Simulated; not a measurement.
This singlet lies 1.67 eV below the relaxed triplet at the level frozen-core CCSD(T)/cc-pVDZ // B3LYP-D3(BJ)/def2-TZVP.

Species: C₂H₃GeN, SMILES `[C-]#[N+][Ge][CH3]` (lower singlet) (charge 0, multiplicity 1).

Give a relaxed geometry from B3LYP-D3(BJ)/def2-TZVP run with an electronic-structure code.

the end point of this relaxation (outside a Z-matrix the atoms follow the SMILES, hydrogens last).
Bond lengths (Å): C1–N2 1.175, N2–Ge3 1.905, Ge3–C4 1.993, C4–H5 1.094, C4–H6 1.094, C4–H7 1.090. Angles (°): C1–N2–Ge3 170.6, N2–Ge3–C4 94.1, Ge3–C4–H5 109.3, Ge3–C4–H6 109.3, Ge3–C4–H7 111.7, H5–C4–H6 107.1, H5–C4–H7 109.7, H6–C4–H7 109.7.
